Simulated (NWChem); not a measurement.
# tetraantimony (Sb₄); SMILES [Sb]12[Sb]3[Sb]1[Sb]23

def2 effective core potentials on Sb; no spin-orbit coupling.

**Question.** Give the equilibrium geometry at PBE0/def2-SVP with def2 effective core potentials on Sb (NWChem) as a Z-matrix, with the point group.

**Answer.** point group Td; any orientation.
```
Sb
Sb 1 2.8305
Sb 1 2.8305 2 60.00
Sb 1 2.8305 2 60.00 3 -70.53
```
